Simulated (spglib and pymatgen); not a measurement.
This cell was written in a non-standard basis with a shifted origin.

```
CELL_PARAMETERS angstrom
      5.08134    -4.05163    14.72629
      2.45001     4.40279     2.77174
     -6.31931     0.05312   -10.05058
ATOMIC_POSITIONS crystal
  B  0.56161 0.13631 0.85801
  B  0.66091 0.64975 0.54317
  B  0.33177 0.64975 0.88489
  B  0.89075 0.13631 0.51629
  Rh 0.61126 0.89303 0.70059
  Rh 0.11126 0.89303 0.70059
  Rh 0.36126 0.39303 0.70059
  Rh 0.86126 0.39303 0.70059
  Rh 0.11126 0.39303 0.70059
  Sr 0.04266 0.68063 0.27579
  Sr 0.17986 0.10543 0.12539
```

**Question.** What is the symmetry of this crystal? Give space group, standard cell and sites.

**Answer.** Orthorhombic, point group mmm, Pearson symbol oF44; the primitive cell holds 11 atoms. Sites, in one of the equivalent choices of origin:

Space group Fmmm (No. 69); a = 5.5418 Å, b = 10.0781 Å, c = 11.2615 Å, α = β = γ = 90.00°

```json
[
 {"atom": "Sr", "site": "8i", "symmetry": "mm2", "x": "0.0000", "y": "0.0000", "z": "0.1438"},
 {"atom": "B", "site": "16m", "symmetry": "m..", "x": "0.0000", "y": "0.3354", "z": "0.1284"},
 {"atom": "Rh", "site": "4b", "symmetry": "mmm", "x": "0.5000", "y": "0.5000", "z": "0.5000"},
 {"atom": "Rh", "site": "8e", "symmetry": "..2/m", "x": "0.2500", "y": "0.2500", "z": "0.0000"},
 {"atom": "Rh", "site": "8f", "symmetry": "222", "x": "0.2500", "y": "0.2500", "z": "0.2500"}
]
```

Structure: Materials Project mp-8896, relaxed with DFT. Worked out with spglib and pymatgen to 0.01 Å.
